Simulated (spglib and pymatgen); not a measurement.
PrSiPt: one structure

This cell was written in a non-standard basis with a shifted origin.

```cif
data_Pr2Pt2Si2
_chemical_formula_sum 'Pr2 Pt2 Si2'
_space_group_name_H-M_alt 'P 1'
_space_group_IT_number 1
_cell_length_a 7.83485
_cell_length_b 5.99267
_cell_length_c 15.08587
_cell_angle_alpha 78.544
_cell_angle_beta 144.176
_cell_angle_gamma 67.515
loop_
_space_group_symop_operation_xyz
  'x, y, z'
loop_
_atom_site_label
_atom_site_type_symbol
_atom_site_fract_x
_atom_site_fract_y
_atom_site_fract_z
_atom_site_occupancy
Pr1 Pr 0.19175 0.65473 0.96740 1
Pr2 Pr 0.69175 0.90473 0.46740 1
Pt1 Pt 0.36757 0.06682 0.96740 1
Pt2 Pt 0.86757 0.31682 0.46740 1
Si1 Si 0.03105 0.23508 0.96740 1
Si2 Si 0.53105 0.48508 0.46740 1
```

Question: Determine the space group and list the independent atoms.

Answer: Tetragonal, point group 4mm, Pearson symbol tI12; the primitive cell holds 6 atoms. Sites, in one of the equivalent choices of origin:

Space group I4₁md (No. 109); a = 4.237 Å, b = 4.237 Å, c = 14.479 Å, α = 90.00°, β = 90.00°, γ = 90.00°

| atom | site | symmetry | x | y | z |
|---|---|---|---|---|---|
| Pr | 4a | 2mm. | 0.0000 | 0.0000 | 0.2488 |
| Si | 4a | 2mm. | 0.0000 | 0.0000 | 0.6685 |
| Pt | 4a | 2mm. | 0.0000 | 0.0000 | 0.8367 |

Structure: Materials Project mp-1080386, relaxed with DFT. (spglib and pymatgen; tolerance 0.01 Å.)
